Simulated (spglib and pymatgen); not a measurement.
Space group P-62m (No. 189); a = b = 11.918 Å, c = 3.607 Å, α = β = 90.00°, γ = 120.00°

```json
[
 {"atom": "Nb", "site": "3g", "symmetry": "m2m", "x": "0.1761", "y": "0.1761", "z": "0.5000"},
 {"atom": "Nb", "site": "2c", "symmetry": "-6..", "x": "0.3333", "y": "0.6667", "z": "0.0000"},
 {"atom": "Nb", "site": "3f", "symmetry": "m2m", "x": "0.0000", "y": "0.4477", "z": "0.0000"},
 {"atom": "Co", "site": "3g", "symmetry": "m2m", "x": "0.7242", "y": "0.7242", "z": "0.5000"},
 {"atom": "Co", "site": "6j", "symmetry": "m..", "x": "0.1787", "y": "0.3706", "z": "0.0000"},
 {"atom": "Co", "site": "6k", "symmetry": "m..", "x": "0.1291", "y": "0.6460", "z": "0.5000"},
 {"atom": "Co", "site": "1a", "symmetry": "-62m", "x": "0.0000", "y": "0.0000", "z": "0.0000"},
 {"atom": "P", "site": "3f", "symmetry": "m2m", "x": "0.0000", "y": "0.1759", "z": "0.0000"},
 {"atom": "P", "site": "6k", "symmetry": "m..", "x": "0.1718", "y": "0.4839", "z": "0.5000"},
 {"atom": "P", "site": "3f", "symmetry": "m2m", "x": "0.0000", "y": "0.6503", "z": "0.0000"}
]
```

List all atoms of the conventional cell.

36 atoms, in fractional coordinates:

| atom | x | y | z |
|---|---|---|---|
| Nb | 0.0000 | 0.8239 | 0.5000 |
| Nb | 0.1761 | 0.1761 | 0.5000 |
| Nb | 0.8239 | 0.0000 | 0.5000 |
| Nb | 0.3333 | 0.6667 | 0.0000 |
| Nb | 0.6667 | 0.3333 | 0.0000 |
| Nb | 0.0000 | 0.4477 | 0.0000 |
| Nb | 0.4477 | 0.0000 | 0.0000 |
| Nb | 0.5523 | 0.5523 | 0.0000 |
| Co | 0.0000 | 0.2758 | 0.5000 |
| Co | 0.2758 | 0.0000 | 0.5000 |
| Co | 0.7242 | 0.7242 | 0.5000 |
| Co | 0.1787 | 0.3706 | 0.0000 |
| Co | 0.1919 | 0.8213 | 0.0000 |
| Co | 0.3706 | 0.1787 | 0.0000 |
| Co | 0.6294 | 0.8081 | 0.0000 |
| Co | 0.8081 | 0.6294 | 0.0000 |
| Co | 0.8213 | 0.1919 | 0.0000 |
| Co | 0.1291 | 0.6460 | 0.5000 |
| Co | 0.3540 | 0.4831 | 0.5000 |
| Co | 0.4831 | 0.3540 | 0.5000 |
| Co | 0.5169 | 0.8709 | 0.5000 |
| Co | 0.6460 | 0.1291 | 0.5000 |
| Co | 0.8709 | 0.5169 | 0.5000 |
| Co | 0.0000 | 0.0000 | 0.0000 |
| P | 0.0000 | 0.1759 | 0.0000 |
| P | 0.1759 | 0.0000 | 0.0000 |
| P | 0.8241 | 0.8241 | 0.0000 |
| P | 0.1718 | 0.4839 | 0.5000 |
| P | 0.3121 | 0.8282 | 0.5000 |
| P | 0.4839 | 0.1718 | 0.5000 |
| P | 0.5161 | 0.6879 | 0.5000 |
| P | 0.6879 | 0.5161 | 0.5000 |
| P | 0.8282 | 0.3121 | 0.5000 |
| P | 0.0000 | 0.6503 | 0.0000 |
| P | 0.3497 | 0.3497 | 0.0000 |
| P | 0.6503 | 0.0000 | 0.0000 |

The structure is the DFT-relaxed one (GGA, GGA+U or r2SCAN) of Materials Project entry mp-1200248. By spglib and pymatgen, symprec 0.01 Å.
